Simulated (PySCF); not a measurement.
Gas-phase reaction: 4 Ge₂H₆ + O₂ = 6 GeH₄ + Ge₂O₂

Energies from PySCF, thermal terms from the rigid-rotor harmonic-oscillator model, ideal gas at 1 bar. † marks an energy on the PBE0/def2-TZVP geometry and frequencies. CCSD(T) freezes the core. Open shells (unrestricted): O₂ (multiplicity 3); the rest are closed-shell singlets. B3LYP is the form with VWN-RPA correlation. Ge: all electrons, no relativistic terms. Ge₂O₂: computed as isolated molecules; such fragments, hydroxides, amides, oligomers or adducts are transient or little studied in the gas. CCSD(T) isn't extrapolated to the basis-set limit.

```tsv
level	ΔH°(298 K), kJ
B3LYP/def2-TZVP†	-372
CCSD(T)/def2-TZVPP†	-348
PBE0/def2-QZVP†	-303
ωB97M-V/def2-TZVP†	[?]
ωB97X-V/def2-TZVP†	[?]
```

**Question.** Some entries are withheld; supply them.

**Answer.** 
- ωB97M-V/def2-TZVP†, ΔH°(298 K), kJ: -366
- ωB97X-V/def2-TZVP†, ΔH°(298 K), kJ: -323
